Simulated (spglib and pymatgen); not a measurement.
An unreduced description of a crystal follows.

```xyz
36
Lattice="-2.2231 10.2309 6.5431 4.2508 0.0000 6.5431 4.2508 10.2309 6.5431" Properties=species:S:1:pos:R:3 pbc="T T T"
H      2.9488    17.3618    12.9468
H      6.3981    10.3516    12.3658
H      3.6276     7.1258     6.8925
H      4.5220     8.0670    11.6624
H      0.5229     5.2362     3.4279
H      3.2934    12.2412     8.9012
H     -0.3584    13.2510     9.2114
H      2.3989     2.9516     4.1313
H      1.7490    12.2464     9.3900
H      0.8054     8.1356     6.5823
H      4.8237     6.5600     9.1472
H      6.3480    11.6755    13.1896
O      6.7417    10.7629    13.1988
O      5.7385     7.9443     9.7322
O      0.4724    13.2991     9.7499
O      2.3412     8.1683     7.6319
O      4.4300     5.6474     9.1381
O      4.5798     3.0529     8.1618
O     -0.0254     8.1837     6.0438
O      2.1229    16.7950    13.0417
O      2.5183     4.8157     7.4460
O      2.5749    11.6796     9.2951
O      4.1951    15.2215    13.8956
O      5.5867    10.4560    10.7981
O      2.4481     8.9929    10.1353
O      4.4027     9.9311     8.3477
O      2.2497    14.1084    12.2016
O      1.3342     5.3405     4.9956
O      0.5027    10.1061     8.4412
O      5.4332    13.0597    12.6046
Rb     3.1535    11.1384    12.3481
Rb     5.7951    16.2538    16.5318
Se     5.6838     9.5689     9.4129
Se     5.4879    14.6844    12.9239
V      4.4783     4.4453     7.2124
V      2.4426     9.5608     8.5813
```

Task: Determine the space group and list the independent atoms.

Result: Monoclinic, point group 2, Pearson symbol mP36; the primitive cell holds 36 atoms. Sites, in one of the equivalent choices of origin:

Space group P2₁ (No. 4); a = 6.474 Å, b = 10.231 Å, c = 6.910 Å, α = 90.00°, β = 108.77°, γ = 90.00°

| atom | site | symmetry | x | y | z |
|---|---|---|---|---|---|
| Rb | 2a | 1 | 0.3138 | 0.1520 | 0.8197 |
| V | 2a | 1 | 0.3787 | 0.4978 | 0.6046 |
| H | 2a | 1 | 0.2238 | 0.7045 | 0.3089 |
| H | 2a | 1 | 0.8616 | 0.3518 | 0.0755 |
| H | 2a | 1 | 0.0209 | 0.3585 | 0.2991 |
| H | 2a | 1 | 0.6860 | 0.2603 | 0.2718 |
| H | 2a | 1 | 0.1883 | 0.5751 | 0.1830 |
| H | 2a | 1 | 0.4731 | 0.2598 | 0.3465 |
| Se | 2a | 1 | 0.0770 | 0.9986 | 0.2683 |
| O | 2a | 1 | 0.5389 | 0.9423 | 0.1579 |
| O | 2a | 1 | 0.3132 | 0.3617 | 0.4595 |
| O | 2a | 1 | 0.5634 | 0.2049 | 0.2863 |
| O | 2a | 1 | 0.2851 | 0.6153 | 0.3103 |
| O | 2a | 1 | 0.0717 | 0.5511 | 0.5832 |
| O | 2a | 1 | 0.3308 | 0.0340 | 0.4311 |
| O | 2a | 1 | 0.0193 | 0.0853 | 0.0566 |
| O | 2a | 1 | 0.0518 | 0.8398 | 0.2195 |
| O | 2a | 1 | 0.8643 | 0.3632 | 0.2168 |

The structure is the DFT-relaxed one (GGA, GGA+U or r2SCAN) of Materials Project entry mp-1199880. Analysis: spglib and pymatgen, 0.01 Å.
